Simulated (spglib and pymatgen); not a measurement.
Space group R-3m, hexagonal axes (No. 166); a = b = 6.0975 Å, c = 35.8104 Å, α = β = 90.00°, γ = 120.00°

```json
[
 {"atom": "Tb", "site": "3a", "symmetry": "-3m", "x": "0.0000", "y": "0.0000", "z": "0.0000"},
 {"atom": "Tb", "site": "6c", "symmetry": "3m", "x": "0.0000", "y": "0.0000", "z": "0.1307"},
 {"atom": "Tb", "site": "6c", "symmetry": "3m", "x": "0.0000", "y": "0.0000", "z": "0.4001"},
 {"atom": "Al", "site": "9e", "symmetry": ".2/m", "x": "0.0000", "y": "0.5000", "z": "0.0000"},
 {"atom": "Al", "site": "18h", "symmetry": ".m", "x": "0.5032", "y": "0.0064", "z": "0.1336"},
 {"atom": "Al", "site": "18h", "symmetry": ".m", "x": "0.3704", "y": "0.1852", "z": "0.0661"}
]
```

Compute the powder pattern for Cu Kα radiation (λ = 1.54184 Å).

Simulated powder pattern, Cu Kα, λ = 1.54184 Å (kinematic, ideal powder, no thermal factors, no anomalous dispersion; the 30 strongest lines at most, above 1 %, up to 2θ = 90°):

```json
[
 {"2θ (°)": "17.51", "d (Å)": "5.065", "I/Imax (%)": "20", "hkl": "(0 1 -1 2)"},
 {"2θ (°)": "19.52", "d (Å)": "4.548", "I/Imax (%)": "62", "hkl": "(1 0 -1 4)"},
 {"2θ (°)": "20.90", "d (Å)": "4.250", "I/Imax (%)": "30", "hkl": "(0 1 -1 5)"},
 {"2θ (°)": "24.22", "d (Å)": "3.674", "I/Imax (%)": "76", "hkl": "(1 0 -1 7)"},
 {"2θ (°)": "26.10", "d (Å)": "3.415", "I/Imax (%)": "71", "hkl": "(0 1 -1 8)"},
 {"2θ (°)": "29.29", "d (Å)": "3.049", "I/Imax (%)": "100", "hkl": "(1 1 -2 0)"},
 {"2θ (°)": "30.15", "d (Å)": "2.964", "I/Imax (%)": "21", "hkl": "(1 0 -1 10)"},
 {"2θ (°)": "32.30", "d (Å)": "2.771", "I/Imax (%)": "17", "hkl": "(0 1 -1 11)"},
 {"2θ (°)": "34.33", "d (Å)": "2.612", "I/Imax (%)": "18", "hkl": "(2 0 -2 2)"},
 {"2θ (°)": "35.45", "d (Å)": "2.532", "I/Imax (%)": "52", "hkl": "(0 2 -2 4)"},
 {"2θ (°)": "36.26", "d (Å)": "2.477", "I/Imax (%)": "26", "hkl": "(2 0 -2 5)"},
 {"2θ (°)": "37.68", "d (Å)": "2.387", "I/Imax (%)": "55", "hkl": "(0 0 0 15)"},
 {"2θ (°)": "38.36", "d (Å)": "2.346", "I/Imax (%)": "72", "hkl": "(0 2 -2 7)"},
 {"2θ (°)": "39.63", "d (Å)": "2.274", "I/Imax (%)": "72", "hkl": "(2 0 -2 8)"},
 {"2θ (°)": "42.54", "d (Å)": "2.125", "I/Imax (%)": "22", "hkl": "(0 2 -2 10)"},
 {"2θ (°)": "44.16", "d (Å)": "2.051", "I/Imax (%)": "26", "hkl": "(2 0 -2 11)"},
 {"2θ (°)": "46.62", "d (Å)": "1.948", "I/Imax (%)": "18", "hkl": "(2 1 -3 4)"},
 {"2θ (°)": "48.43", "d (Å)": "1.880", "I/Imax (%)": "50", "hkl": "(1 1 -2 15)"},
 {"2θ (°)": "48.99", "d (Å)": "1.859", "I/Imax (%)": "18", "hkl": "(2 1 -3 7)"},
 {"2θ (°)": "50.04", "d (Å)": "1.823", "I/Imax (%)": "19", "hkl": "(1 2 -3 8)"},
 {"2θ (°)": "51.95", "d (Å)": "1.760", "I/Imax (%)": "20", "hkl": "(3 0 -3 0)"},
 {"2θ (°)": "53.88", "d (Å)": "1.702", "I/Imax (%)": "11", "hkl": "(1 2 -3 11)"},
 {"2θ (°)": "60.34", "d (Å)": "1.534", "I/Imax (%)": "11", "hkl": "(0 2 -2 19)"},
 {"2θ (°)": "60.76", "d (Å)": "1.524", "I/Imax (%)": "39", "hkl": "(2 2 -4 0)"},
 {"2θ (°)": "65.93", "d (Å)": "1.417", "I/Imax (%)": "19", "hkl": "(3 0 -3 15)+(0 3 -3 15)"},
 {"2θ (°)": "67.26", "d (Å)": "1.392", "I/Imax (%)": "10", "hkl": "(3 1 -4 8)"},
 {"2θ (°)": "67.61", "d (Å)": "1.386", "I/Imax (%)": "12", "hkl": "(0 2 -2 22)"},
 {"2θ (°)": "70.17", "d (Å)": "1.341", "I/Imax (%)": "14", "hkl": "(2 0 -2 23)"},
 {"2θ (°)": "73.74", "d (Å)": "1.285", "I/Imax (%)": "44", "hkl": "(2 2 -4 15)"},
 {"2θ (°)": "83.98", "d (Å)": "1.152", "I/Imax (%)": "11", "hkl": "(4 1 -5 0)"}
]
```

Structure: Materials Project mp-1189958, relaxed with DFT. Worked out with spglib and pymatgen to 0.01 Å.
